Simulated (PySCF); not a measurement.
Stepwise substitution at one centre (Ga N(CH3)2-I). Isolated molecules, 0 K electronic values unless said otherwise. One relaxed conformer stands for each flexible species; it need not be the lowest. Strings in code marks are SMILES.

The S1 excitation (TDA) from two functionals at the same geometries (PBE0-D3(BJ)/def2-SVP), both in PySCF: PBE-D3(BJ)/def2-TZVP and ωB97X-D3(BJ)/def2-TZVP. Excitations are Tamm–Dancoff values on a coarser integration grid. The basis has no diffuse functions, so Rydberg states are missing or too high.

```json
[
 {"species": "0 of 3 N(CH3)2 replaced by I (`[N](C)(C)[Ga]([N](C)C)[N](C)C`)", "PBE-D3(BJ)/def2-TZVP (eV)": "4.10"},
 {"species": "1 of 3 N(CH3)2 replaced by I (`C[N](C)[Ga]([I])[N](C)C` (C–N–Ga–I torsion -16°, I–Ga–N–C torsion 161°))", "PBE-D3(BJ)/def2-TZVP (eV)": "3.59"},
 {"species": "2 of 3 N(CH3)2 replaced by I", "PBE-D3(BJ)/def2-TZVP (eV)": "3.27"},
 {"species": "3 of 3 N(CH3)2 replaced by I (`[I][Ga]([I])[I]`)", "PBE-D3(BJ)/def2-TZVP (eV)": "3.48"}
]
```

### Question
What does ωB97X-D3(BJ)/def2-TZVP give for each?

### Answer

- 0 of 3 N(CH3)2 replaced by I (`[N](C)(C)[Ga]([N](C)C)[N](C)C`): 5.53
- 1 of 3 N(CH3)2 replaced by I (`C[N](C)[Ga]([I])[N](C)C` (C–N–Ga–I torsion -16°, I–Ga–N–C torsion 161°)): 5.15
- 2 of 3 N(CH3)2 replaced by I: 4.88
- 3 of 3 N(CH3)2 replaced by I (`[I][Ga]([I])[I]`): 4.72
Over these rows, drawn at random from the members with no instability flagged (it was tested for open shells, ions and some series alone), PBE minus ωB97X-D3(BJ): mean -1.46 eV, from -1.61 eV to -1.25 eV.
